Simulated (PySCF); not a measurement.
Gas-phase reaction: CSe₂ + 3 C₄H₈ (isobutene) = 2 Se(CH₃)₂ + 3 C₃H₄ (allene)

Method: PySCF energies (xtb for GFN2) plus ideal-gas RRHO corrections (1 bar). † marks an energy on the PBE0/def2-TZVP geometry and frequencies; other levels use their own. MP2 freezes the core. 6-31G* has spherical d functions here. All species are closed-shell singlets. B3LYP is the form with VWN-RPA correlation. Se: all electrons, no relativistic terms. MP2 isn't extrapolated to the basis-set limit; its ΔH°(298 K) is 498.7 kJ in def2-SVP and 432.8 kJ in def2-TZVPP. The harmonic model lacks anharmonicity and excited electronic states, which grow with temperature; levels with a mode under 35 cm⁻¹ are left out. Internal rotation in C₄H₈ (isobutene), Se(CH₃)₂ is treated as a harmonic vibration of one conformer, which makes the entropy rough.

```
level               ΔE electronic, kJ  ΔH°(298 K), kJ  ΔS°(298 K), J/K  ΔG°(1400 K), kJ
------------------  -----------------  --------------  ---------------  ---------------
B3LYP/6-31G*                      411             381              197               96
GFN2-xTB                          478             437              183              166
MP2/def2-SVP†                     528             499              196              217
MP2/def2-TZVPP†                   462             433              196              151
PBE/def2-SVP                      434             404              198              118
PBE0/def2-SVP†                    445             416              196              134
PBE0/def2-TZVP                    401             371              196               89
r2SCAN/def2-TZVP†                 409             379              196               97
LDA/def2-TZVP†                    454             425              196              143
ωB97M-V/def2-TZVP†                377             348              196               66
```
ΔH° is lowest at ωB97M-V/def2-TZVP† and highest at MP2/def2-SVP†. No reference value is set beside these.
